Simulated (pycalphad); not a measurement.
All values are pycalphad results on the COST 507 light-alloy database (1999) (1 atm), not direct measurements. These are 1990s assessments: newer ones move some temperatures and phases. Amounts are mole fractions of atoms. Diffusion is slow at the low end, where real alloys seldom reach equilibrium.

Task: Give the equilibrium state of Ti-7.927Al (wt.%) at 527 °C.

Result: HCP_A3, fraction 0.813, with 6.8 Al wt.%; ALM_D019, fraction 0.187, with 13.2 Al wt.%.

Database names, with the compositions (at.%) that they take in these runs: ALM_D019: Ti 77-79 Al 21-23. HCP_A3 is hcp.
